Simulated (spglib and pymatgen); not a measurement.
Simulated powder pattern, Cu Kα, λ = 1.54184 Å (kinematic, ideal powder, no thermal factors, no anomalous dispersion; the 14 strongest lines at most, above 1 %, up to 2θ = 90°):

```
2θ (°)  I/Imax (%)
------  ----------
12.13           10
17.27           15
18.27           13
18.32           13
18.36           13
29.94           13
30.05           13
30.14          100
30.15           12
35.25           10
35.37           10
35.49           10
53.53           14
62.67           12
```

Question: Pick the candidate that matches the pattern.
(A) Ba3CaIr2O9, C2/c (No. 15), a = 5.9307 Å, b = 10.2692 Å, c = 14.5949 Å, α = γ = 90.00°, β = 90.49°
(B) Ba3SmIr2O9, P6₃/mmc (No. 194), a = b = 5.9954 Å, c = 14.8692 Å, α = β = 90.00°, γ = 120.00°
(C) Ca2NiIrO6, P2₁/c (No. 14), a = 5.4219 Å, b = 5.6318 Å, c = 9.4345 Å, α = γ = 90.00°, β = 124.88°
(D) Ba3BiIr2O9, C2/c (No. 15), a = 6.0298 Å, b = 10.3678 Å, c = 14.9797 Å, α = γ = 90.00°, β = 92.02°

Answer: A, Ba3CaIr2O9, C2/c (No. 15), a = 5.9307 Å, b = 10.2692 Å, c = 14.5949 Å, α = γ = 90.00°, β = 90.49°

Other candidates: Ca2NiIrO6, DFT-relaxed, Materials Project mp-1047142; Ba3BiIr2O9, DFT-relaxed, Materials Project mp-1194190; Ba3SmIr2O9, DFT-relaxed, Materials Project mp-1205402.

Structure: Materials Project mp-17448, relaxed with DFT. (spglib and pymatgen; tolerance 0.01 Å.)
